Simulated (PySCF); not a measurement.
Gas-phase reaction: 2 B(CH₃)₃ = 2 B + 3 C₂H₄ + 6 H

Method: PySCF energies plus ideal-gas RRHO corrections (1 bar). † marks an energy on the PBE0/def2-TZVP geometry and frequencies. Open shells (unrestricted): B (multiplicity 2), H (multiplicity 2); the rest are closed-shell singlets. Spin-orbit splitting is ignored; it lowers the true energy and changes the entropy of B.

LDA/def2-TZVP† gives ΔH°(298 K) = 3200 kJ.

Task: What do ωB97X-V/def2-TZVP†, PBE/def2-TZVP†, PBE0/def2-QZVP† give?

Result: ωB97X-V/def2-TZVP†: 2878 kJ; PBE/def2-TZVP†: 2842 kJ; PBE0/def2-QZVP†: 2874 kJ. For scale, ΔH°(298 K) is 3200 kJ at this level, 2873 kJ at ωB97M-V/def2-TZVP†, and runs from 2311 to 3200 kJ over the 18 levels computed.
